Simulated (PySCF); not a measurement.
```xyz
16

B      2.7524     0.3654    -0.1363
C      1.3639     0.1982     0.5295
C      0.1492     0.0182    -0.3731
C     -1.1597    -0.1484     0.3839
C     -2.3606    -0.3252    -0.5317
H      3.7198     0.5262     0.5449
H      2.8938     0.3338    -1.3222
H      1.4524    -0.6475     1.2290
H      1.2198     1.0522     1.2076
H      0.0678     0.8768    -1.0467
H      0.3045    -0.8505    -1.0201
H     -1.0786    -1.0090     1.0549
H     -1.3136     0.7224     1.0285
H     -2.4820     0.5372    -1.1900
H     -3.2845    -0.4427     0.0354
H     -2.2448    -1.2072    -1.1646
```

Charge 0, multiplicity 1.

Task: Give the Mulliken and meta-Löwdin atomic charges from PySCF 2.14.0 with CAM-B3LYP-D3(BJ)/def2-TZVP.

Result: 
```tsv
atom	Mulliken (e)	meta-Löwdin (e)
B1	-0.03	0.05
C2	-0.25	-0.31
C3	-0.18	-0.18
C4	-0.16	-0.18
C5	-0.35	-0.33
H6	0.00	0.00
H7	0.00	0.00
H8	0.12	0.13
H9	0.12	0.12
H10	0.10	0.09
H11	0.10	0.09
H12	0.09	0.09
H13	0.09	0.09
H14	0.11	0.10
H15	0.12	0.11
H16	0.11	0.10
```
